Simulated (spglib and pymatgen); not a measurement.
The cell below is in an arbitrary setting: basis, origin, orientation and order of atoms are not standard.

```xyz
5
Lattice="-4.4776 2.1924 2.5157 3.5838 5.6379 1.4652 0.5811 -2.3180 -3.1434" Properties=species:S:1:pos:R:3 pbc="T T T"
C      0.6759     5.3406     1.7122
In    -1.1160     2.5217     0.9795
Mn     0.9665     4.1816     0.1405
Mn     3.2052     3.0854    -1.1174
Mn     1.1228     1.4255    -0.2783
```

Determine the space group and list the independent atoms.

Cubic, point group m-3m, Pearson symbol cP5, anti-perovskite structure; the primitive cell holds 5 atoms. Sites, in one of the equivalent choices of origin:

Space group Pm-3m (No. 221); a = 3.949 Å, b = 3.949 Å, c = 3.949 Å, α = 90.00°, β = 90.00°, γ = 90.00°

```
atom  site  symmetry       x       y       z
----  ----  --------  ------  ------  ------
Mn      3d    4/mm.m  0.0000  0.0000  0.5000
In      1b      m-3m  0.5000  0.5000  0.5000
C       1a      m-3m  0.0000  0.0000  0.0000
```

The structure is the DFT-relaxed one (GGA, GGA+U or r2SCAN) of Materials Project entry mp-1094118. (spglib and pymatgen; tolerance 0.01 Å.)
